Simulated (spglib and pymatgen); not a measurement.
**SmInNi: a form to analyse**

```cif
data_In3Ni3Sm3
_chemical_formula_sum 'Sm3 In3 Ni3'
_space_group_name_H-M_alt 'P-62m'
_space_group_IT_number 189
_space_group_name_Hall 'P -6 -2'
_cell_length_a 7.49801
_cell_length_b 7.49801
_cell_length_c 3.84257
_cell_angle_alpha 90.000
_cell_angle_beta 90.000
_cell_angle_gamma 120.000
loop_
_atom_site_label
_atom_site_type_symbol
_atom_site_symmetry_multiplicity
_atom_site_Wyckoff_symbol
_atom_site_fract_x
_atom_site_fract_y
_atom_site_fract_z
_atom_site_occupancy
Sm1 Sm 3 g 0.58553 0.58553 0.50000 1
In1 In 3 f 0.24965 0.24965 0.00000 1
Ni1 Ni 2 c 0.33333 0.66667 0.00000 1
Ni2 Ni 1 b 0.00000 0.00000 0.50000 1
```

### Question
List the strongest reflections for Cu Kα1 radiation (λ = 1.54056 Å).

### Answer
Simulated powder pattern, Cu Kα1, λ = 1.54056 Å (kinematic, ideal powder, no thermal factors, no anomalous dispersion; the 30 strongest lines at most, above 1 %, up to 2θ = 90°):

| 2θ (°) | d (Å) | I/Imax (%) | hkl |
|---|---|---|---|
| 23.71 | 3.749 | 5.4 | (1 1 -2 0) |
| 26.94 | 3.307 | 5.2 | (1 0 -1 1) |
| 27.45 | 3.247 | 8.7 | (2 0 -2 0) |
| 33.36 | 2.683 | 100 | (1 1 -2 1) |
| 36.19 | 2.480 | 82 | (2 0 -2 1) |
| 36.58 | 2.454 | 60 | (2 1 -3 0) |
| 41.69 | 2.164 | 21 | (3 0 -3 0) |
| 43.73 | 2.068 | 13 | (2 1 -3 1) |
| 47.27 | 1.921 | 21 | (0002) |
| 50.64 | 1.801 | 14 | (3 1 -4 0) |
| 54.41 | 1.685 | 2.7 | (2 2 -4 1) |
| 56.37 | 1.631 | 25 | (3 1 -4 1) |
| 56.65 | 1.623 | 4.2 | (4 0 -4 0) |
| 61.21 | 1.513 | 26 | (2 1 -3 2) |
| 62.01 | 1.495 | 3.1 | (4 0 -4 1) |
| 64.83 | 1.437 | 11 | (3 0 -3 2) |
| 65.86 | 1.417 | 3.1 | (4 1 -5 0) |
| 67.36 | 1.389 | 25 | (3 2 -5 1) |
| 70.81 | 1.329 | 6.0 | (4 1 -5 1) |
| 71.78 | 1.314 | 9.8 | (3 1 -4 2) |
| 72.76 | 1.299 | 5.1 | (5 0 -5 0) |
| 76.11 | 1.250 | 4.3 | (3 3 -6 0) |
| 76.81 | 1.240 | 3.3 | (4 0 -4 2) |
| 77.52 | 1.230 | 5.4 | (5 0 -5 1) |
| 77.76 | 1.227 | 4.4 | (4 2 -6 0) |
| 78.92 | 1.212 | 8.1 | (1 1 -2 3) |
| 80.55 | 1.191 | 7.6 | (2 0 -2 3) |
| 82.44 | 1.169 | 4.1 | (4 2 -6 1) |
| 84.98 | 1.140 | 2.9 | (4 1 -5 2) |
| 87.30 | 1.116 | 6.1 | (5 1 -6 1) |

Coordinates from mp-1078856 of the Materials Project (computed, not measured). By spglib and pymatgen, symprec 0.01 Å.
